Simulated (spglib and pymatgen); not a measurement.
Li3Mg: one structure

Li₃Mg: tetragonal, a = 4.3159 Å, b = 4.3159 Å, c = 8.5564 Å, α = 90.00°, β = 90.00°, γ = 90.00°.

### Question
Compute d for (1 1 -2) and (2 -2 3) and their interplanar angle.

### Answer
d(1 1 -2) = 2.484 Å, d(2 -2 3) = 1.345 Å, angle between normals 105.9°; both lie in the zone [-1 -7 -4].

### Question
Compute d for (3 -1 1) and (223) and their interplanar angle.

### Answer
d(3 -1 1) = 1.348 Å, d(223) = 1.345 Å, angle between normals 62.4°; both lie in the zone [-5 -7 8].

### Question
Give the spacings of the planes (0 3 -2) and (001) and the angle between them.

### Answer
d(0 3 -2) = 1.364 Å, d(001) = 8.556 Å, angle between normals 108.6°; both lie in the zone [100].

Coordinates from mp-1094159 of the Materials Project (computed, not measured). Worked out with spglib and pymatgen to 0.01 Å.
